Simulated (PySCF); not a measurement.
C₄H₅ClSi, SMILES C=CC#C[SiH2]Cl. Atoms are numbered in the order given.

```xyz
11

C     -3.4729    -0.9365     1.0640
C     -2.6354    -1.4980     0.1751
C     -1.3323    -1.0087    -0.1178
C     -0.2089    -0.6044    -0.3843
Si     1.4608     0.0073    -0.7716
Cl     1.8845     1.6835     0.3851
H     -3.1907    -0.0447     1.6291
H     -4.4629    -1.3620     1.2437
H     -2.9486    -2.3931    -0.3762
H      2.4703    -1.0361    -0.4611
H      1.5407     0.3999    -2.2011
```

Geometry: B3LYP-D3(BJ)/def2-SVP. This is a generated structure with no PubChem entry under its InChIKey; it may be hypothetical.

Method: PBE/pcSseg-1 in PySCF.

GIAO shieldings, no solvent; atoms listed in one row are averaged. δ = σ(ref) − σ: ¹³C against TMS (σ = 182.0 ppm); ²⁹Si against TMS (σ = 335.4 ppm); ³⁵Cl against HCl (σ = 936.5 ppm); ¹H against TMS (σ = 31.49 ppm), references at their B3LYP-D3(BJ)/def2-TZVP geometries, non-relativistic (without spin–orbit terms, shifts of atoms bonded to Cl or Br come out too high).

**Question.** Estimate the chemical shifts. (An estimate is asked for; the answer gives what the named calculation found.)

**Answer.** 
| nucleus | atoms | count | δ (ppm) |
|---|---|---|---|
| ¹³C | C1 | 1 | 141.4 |
| ¹³C | C2 | 1 | 124.6 |
| ¹³C | C3 | 1 | 118.8 |
| ¹³C | C4 | 1 | 97.6 |
| ²⁹Si | Si5 | 1 | -42.5 |
| ³⁵Cl | Cl6 | 1 | -17.8 |
| ¹H | H7 | 1 | 6.45 |
| ¹H | H9 | 1 | 6.30 |
| ¹H | H8 | 1 | 6.23 |
| ¹H | H10, H11 | 2 | 5.73 |
